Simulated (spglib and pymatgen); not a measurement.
Rb₂O: one structure

```cif
data_O2Rb4
_chemical_formula_sum 'Rb4 O2'
_space_group_name_H-M_alt 'Pnnm'
_space_group_IT_number 58
_space_group_name_Hall '-P 2 2n'
_cell_length_a 6.43320
_cell_length_b 6.63174
_cell_length_c 4.38196
_cell_angle_alpha 90.000
_cell_angle_beta 90.000
_cell_angle_gamma 90.000
loop_
_atom_site_label
_atom_site_type_symbol
_atom_site_symmetry_multiplicity
_atom_site_Wyckoff_symbol
_atom_site_fract_x
_atom_site_fract_y
_atom_site_fract_z
_atom_site_occupancy
Rb1 Rb 4 g 0.35292 0.27605 0.00000 1
O1 O 2 a 0.00000 0.00000 0.00000 1
```

Compute the powder pattern for Mo Kα radiation (λ = 0.71073 Å).

Simulated powder pattern, Mo Kα, λ = 0.71073 Å (kinematic, ideal powder, no thermal factors, no anomalous dispersion; the 30 strongest lines at most, above 1 %, up to 2θ = 45°):

```
2θ (°)  d (Å)  I/Imax (%)    hkl
------  -----  ----------  -----
8.83    4.618         8.2  (110)
11.26   3.622          28  (101)
12.30   3.316          32  (020)
12.84   3.179         100  (111)
14.11   2.894          57  (210)
16.71   2.446          36  (121)
18.67   2.191          18  (002)
20.04   2.043         4.7  (221)
20.75   1.974         7.0  (031)
21.26   1.926          22  (301)
21.71   1.887          20  (131)
22.42   1.828          13  (022)
22.50   1.822          13  (230)
23.48   1.747          28  (212)
24.64   1.666          17  (321)
24.75   1.658         5.1  (040)
28.43   1.447         6.8  (420)
29.39   1.401          11  (232)
29.48   1.397         5.4  (241)
29.57   1.393         9.7  (113)
31.18   1.322         4.9  (042)
31.51   1.309         5.3  (123)
32.86   1.257         7.3  (341)
34.05   1.214         9.7  (511)
34.23   1.207         7.5  (422)
34.24   1.207         4.9  (303)
34.53   1.197         4.7  (133)
36.51   1.134         5.4  (323)
38.50   1.078         5.2  (531)
40.59   1.025         5.1  (214)
```

The structure is the DFT-relaxed one (GGA, GGA+U or r2SCAN) of Materials Project entry mp-1101405. (spglib and pymatgen; tolerance 0.01 Å.)
